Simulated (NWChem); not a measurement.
Isomers of C2H4BFO2, each optimised at B3LYP/6-31G* with NWChem, gas phase unless a solvent is named. Flexible species stand in one conformer each, which need not be the lowest. Pople sets run with spherical d functions. Shieldings are non-relativistic GIAO values without spin-orbit effects.

A: CC(=O)OBF
B: O=CB(F)CO
C: CC(=O)B(O)F

### Question
Rank them by 11B shift against boron trifluoride, PBE0/pcSseg-1 (ppm), lowest first.

### Answer
C (4.6), A (12.8), B (24.9)
